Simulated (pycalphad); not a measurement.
## Effect of Mg content in Al-Li-Mg

Source of the numbers: pycalphad with the COST 507 light-alloy database (1999); pressure 1 atm. These are 1990s assessments: newer ones move some temperatures and phases. Phase fractions are per mole of atoms.

| alloy | liquidus (K) | first solid | solidus (K) | phases at 550 K |
|---|---|---|---|---|
| Al-3.64Li-0.37Mg (at.%) | 932 | fcc | 927 | fcc 1.00 |
| Al-3.64Li-0.73Mg (at.%) | 930 | fcc | 921 | fcc 1.00 |
| Al-3.64Li-1.47Mg (at.%) | 927 | fcc | 909 | fcc 1.00 |
| Al-3.64Li-2.21Mg (at.%) | ? | fcc | ? | fcc 1.00 |
| Al-3.64Li-2.94Mg (at.%) | 919 | fcc | 883 | fcc 1.00 |

### Question
Complete the blanks.

### Answer

- Al-3.64Li-2.21Mg (at.%), liquidus (K): 923
- Al-3.64Li-2.21Mg (at.%), solidus (K): 896
